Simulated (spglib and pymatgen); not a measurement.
## MnSiRh: one structure

```cif
data_Mn4Rh4Si4
_chemical_formula_sum 'Mn4 Si4 Rh4'
_space_group_name_H-M_alt 'Pnma'
_space_group_IT_number 62
_space_group_name_Hall '-P 2ac 2n'
_cell_length_a 5.99812
_cell_length_b 3.82585
_cell_length_c 7.25678
_cell_angle_alpha 90.000
_cell_angle_beta 90.000
_cell_angle_gamma 90.000
loop_
_atom_site_label
_atom_site_type_symbol
_atom_site_symmetry_multiplicity
_atom_site_Wyckoff_symbol
_atom_site_fract_x
_atom_site_fract_y
_atom_site_fract_z
_atom_site_occupancy
Mn1 Mn 4 c 0.03040 0.25000 0.18119 1
Si1 Si 4 c 0.23592 0.75000 0.37774 1
Rh1 Rh 4 c 0.16175 0.25000 0.56391 1
```

Question: Which lines does a powder of this crystal give with Cu Kα radiation (λ = 1.54184 Å)?

Answer: Simulated powder pattern, Cu Kα, λ = 1.54184 Å (kinematic, ideal powder, no thermal factors, no anomalous dispersion; the 30 strongest lines at most, above 1 %, up to 2θ = 90°):

```tsv
2θ (°)	d (Å)	I/Imax (%)	hkl
19.20	4.623	34	(101)
24.53	3.628	15	(002)
28.76	3.105	28	(102)
30.32	2.948	83	(111)
37.30	2.411	100	(112)
38.13	2.360	81	(210)
38.96	2.312	28	(202)
40.18	2.245	81	(211)
40.20	2.243	28	(103)
44.30	2.045	77	(013)
45.86	1.979	21	(212)
46.95	1.935	27	(113)
47.15	1.928	52	(301)
47.53	1.913	61	(020)
48.34	1.883	27	(203)
52.71	1.737	15	(104)
54.30	1.689	12	(213)
57.92	1.592	8.7	(312)
63.08	1.474	12	(222)
63.96	1.456	13	(123)
69.19	1.358	31	(321)
69.24	1.357	12	(015)
70.13	1.342	17	(223)
72.33	1.306	9.4	(205)
72.55	1.303	12	(412)
73.68	1.286	11	(124)
74.91	1.268	38	(314)
81.62	1.180	8.9	(132)
85.97	1.131	19	(511)
86.22	1.128	11	(033)
```

The structure is the DFT-relaxed one (GGA, GGA+U or r2SCAN) of Materials Project entry mp-22565. Analysis: spglib and pymatgen, 0.01 Å.
